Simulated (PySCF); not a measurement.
Gas-phase reaction: 6 SiH3 + 2 SiHF → F2 + 4 Si2H5

Computed with PySCF and rigid-rotor harmonic-oscillator thermochemistry at 1 bar. † marks an energy on the PBE0/def2-TZVP geometry and frequencies. CCSD(T) freezes the core. Open shells (unrestricted): SiH3 (multiplicity 2), Si2H5 (multiplicity 2); the rest are closed-shell singlets. SiHF, Si2H5: computed as isolated molecules; such fragments, hydroxides, amides, oligomers or adducts are transient or little studied in the gas. CCSD(T) isn't extrapolated to the basis-set limit; its ΔH°(298 K) is 49.2 kJ in def2-SVP and 49.8 kJ in def2-TZVPP. The harmonic model lacks anharmonicity and excited electronic states, which grow with temperature; levels with a mode under 35 cm⁻¹ are left out. Internal rotation in Si2H5 is treated as a harmonic vibration of one conformer, which makes the entropy rough.

ΔH° and ΔS° at 298 K: BLYP/def2-TZVP† 91 kJ, -410 J/K; CCSD(T)/def2-SVP† 49 kJ, -410 J/K; CCSD(T)/def2-TZVPP† 50 kJ, -410 J/K.

Q: With the heat capacities included, give log10 K (1 bar) at 500, 600, 1200, 2000, 2500 K from BLYP/def2-TZVP†, CCSD(T)/def2-SVP†, CCSD(T)/def2-TZVPP†.

A: 
```tsv
T (K)	BLYP/def2-TZVP†	CCSD(T)/def2-SVP†	CCSD(T)/def2-TZVPP†
500	-30.7	-26.4	-26.5
600	-29.0	-25.4	-25.4
1200	-24.1	-22.3	-22.4
2000	-21.6	-20.5	-20.5
2500	-20.6	-19.8	-19.8
```
